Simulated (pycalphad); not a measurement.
## Phase fractions of Al-14.78Ti (at.%)

All values are pycalphad results on the COST 507 light-alloy database (1999) (1 atm), not direct measurements. These are 1990s assessments: newer ones move some temperatures and phases. Amounts are mole fractions of atoms. Diffusion is slow at the low end, where real alloys seldom reach equilibrium.

```csv
T (°C),LIQUID,AL3M_D022,FCC_A1
1327,1.000,-,-
1277,0.739,0.261,-
1227,0.597,0.403,-
1177,0.526,0.474,-
1127,(withheld),(withheld),-
1077,0.460,0.540,-
1027,0.443,0.557,-
977,0.432,0.568,-
927,0.424,0.576,-
877,0.419,0.581,-
827,0.415,0.585,-
777,0.413,0.587,-
727,0.411,0.589,-
677,0.410,0.590,-
627,-,0.581,0.419
577,-,0.584,0.416
527,-,(withheld),(withheld)
477,-,0.588,0.412
427,-,0.589,0.411
377,-,0.590,0.410
327,-,0.590,0.410
277,-,0.591,0.409
227,-,0.591,0.409
```

### Question
Complete the blanks.

### Answer

- 1127, LIQUID: 0.485
- 1127, AL3M_D022: 0.515
- 527, AL3M_D022: 0.586
- 527, FCC_A1: 0.414

Database names, with the compositions (at.%) that they take in these runs: AL3M_D022: Al 75 Ti 25. FCC_A1 is fcc.
